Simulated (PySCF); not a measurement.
Gas-phase reaction: 2 CH₂Cl₂ ⇌ CCl₄ + CH₄

Computed with PySCF (xtb for GFN2) and rigid-rotor harmonic-oscillator thermochemistry at 1 bar. Table values come from the NASA 1993 polynomials. † marks an energy on the PBE0/def2-TZVP geometry and frequencies; other levels use their own. MP2 freezes the core. All species are closed-shell singlets. B3LYP is the form with VWN-RPA correlation. MP2 isn't extrapolated to the basis-set limit; its ΔH°(298 K) is -0.9 kJ in def2-SVP and 13.8 kJ in def2-TZVPP. The harmonic model lacks anharmonicity and excited electronic states, which grow with temperature; levels with a mode under 35 cm⁻¹ are left out.

log10 K (1 bar standard state):

```json
[
 {"T (K)": "500", "table": "-4.4", "B3LYP/def2-TZVP†": "-5.8", "GFN2-xTB": "-0.5", "MP2/def2-TZVPP†": "-3.7", "PBE/def2-TZVP†": "-4.4", "PBE0/def2-QZVP†": "-5.6"},
 {"T (K)": "600", "table": "-4.0", "B3LYP/def2-TZVP†": "-5.1", "GFN2-xTB": "-0.7", "MP2/def2-TZVPP†": "-3.4", "PBE/def2-TZVP†": "-4.0", "PBE0/def2-QZVP†": "-5.0"},
 {"T (K)": "800", "table": "-3.4", "B3LYP/def2-TZVP†": "-4.3", "GFN2-xTB": "-0.9", "MP2/def2-TZVPP†": "-3.0", "PBE/def2-TZVP†": "-3.4", "PBE0/def2-QZVP†": "-4.2"},
 {"T (K)": "2000", "table": "-2.3", "B3LYP/def2-TZVP†": "-2.7", "GFN2-xTB": "-1.4", "MP2/def2-TZVPP†": "-2.2", "PBE/def2-TZVP†": "-2.4", "PBE0/def2-QZVP†": "-2.7"},
 {"T (K)": "2500", "table": "-2.2", "B3LYP/def2-TZVP†": "-2.5", "GFN2-xTB": "-1.4", "MP2/def2-TZVPP†": "-2.1", "PBE/def2-TZVP†": "-2.3", "PBE0/def2-QZVP†": "-2.5"}
]
```
Ten kJ in ΔG° is worth 1.04 decades in K at 500 K and 0.21 at 2500 K.
